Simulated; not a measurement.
## CuI in P6₃/mmc

Space group P6₃/mmc (No. 194); a = b = 4.166 Å, c = 6.421 Å, α = β = 90.00°, γ = 120.00°

| atom | site | symmetry | x | y | z |
|---|---|---|---|---|---|
| Cu | 2a | -3m. | 0.0000 | 0.0000 | 0.0000 |
| I | 2c | -6m2 | 0.3333 | 0.6667 | 0.2500 |

Q: List all atoms of the conventional cell.

A: 4 atoms, in fractional coordinates:

```
atom       x       y       z
----  ------  ------  ------
Cu    0.0000  0.0000  0.0000
Cu    0.0000  0.0000  0.5000
I     0.3333  0.6667  0.2500
I     0.6667  0.3333  0.7500
```

Relaxed structure: HSE06, not spin-polarised, no dispersion term. The cell is a decorated prototype, which may or may not be a known phase. Worked out with spglib and pymatgen to 0.01 Å.
